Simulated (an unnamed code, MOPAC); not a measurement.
Breaking a bond: AlH, singlet.

- PM3, restricted, heats of formation (MOPAC)
- UCCSD(T) = CCSD(T) on UHF/aug-cc-pVQZ, frozen core run with the unnamed code
- UKS-B3LYP = unnamed code with unrestricted B3LYP/aug-cc-pVQZ
- NEVPT4(SD) = FIC NEVPT4(SD) on CASSCF(4,5)/aug-cc-pVQZ, frozen core (unnamed code)

Energies are in kJ/mol, each relative to the lowest point of its own curve near equilibrium.

| R / Å | PM3 | UCCSD(T) | UKS-B3LYP | NEVPT4(SD) |
|---|---|---|---|---|
| 1.22 | 129.2 | 177.5 | 176.8 | 176.6 |
| 1.34 | 68.6 | 76.1 | 76.8 | 75.6 |
| 1.40 | 45.3 | 45.2 | 46.1 | 44.9 |
| 1.49 | 19.2 | 16.3 | 17.2 | 16.2 |
| 1.57 | 5.3 | 3.7 | 4.3 | 3.7 |
| 1.58 | 4.2 | 2.8 | 3.3 | 2.8 |
| 1.66 | 0.0 | 0.0 | 0.0 | 0.0 |
| 1.68 | 0.2 | 0.3 | 0.2 | 0.3 |
| 1.79 | 8.0 | 7.6 | 6.7 | 7.7 |
| 1.82 | 11.7 | 10.9 | 9.7 | 10.9 |
| 1.90 | 23.6 | 21.6 | 19.8 | 21.6 |
| 2.03 | 45.9 | 43.1 | 40.2 | 43.0 |
| 2.24 | 82.1 | 82.6 | 78.4 | 82.2 |
| 2.47 | 125.2 | 126.5 | 121.5 | 125.4 |
| 2.69 | 174.3 | 166.4 | 160.5 | 163.5 |
| 2.93 | 229.1 | 205.1 | 199.1 | 199.7 |
| 3.34 | 304.1 | 256.9 | 244.0 | 246.9 |
| 3.71 | 355.8 | 285.3 | 267.3 | 274.1 |
| 4.02 | 390.5 | 296.7 | 279.8 | 287.7 |
| 4.41 | 424.9 | 302.5 | 290.1 | 296.8 |
| 5.00 | 461.4 | 305.1 | 298.7 | — |
| 5.80 | 492.1 | 305.9 | 303.7 | — |
| 6.62 | 511.3 | 306.1 | 304.8 | — |

At the longest distance, 6.62 Å, PM3 lies highest above its minimum (511.3 kJ/mol) and UKS-B3LYP lowest (304.8 kJ/mol).

Dashes: no converged value, or the column stops at the first point that the program doubted or that broke a chosen test of continuity, which isn't proof of a fault.

The restricted form behind PM3 keeps the bonding electrons paired and can't separate into open-shell fragments. The unrestricted determinant behind UCCSD(T) is spin-contaminated at 1.22 to 1.90, 2.47 to 6.62 Å (<S²> up to 1.0, against 0.00 for a pure singlet). The unrestricted determinant behind UKS-B3LYP is spin-contaminated at 2.93 to 6.62 Å (<S²> up to 1.0, against 0.00 for a pure singlet).
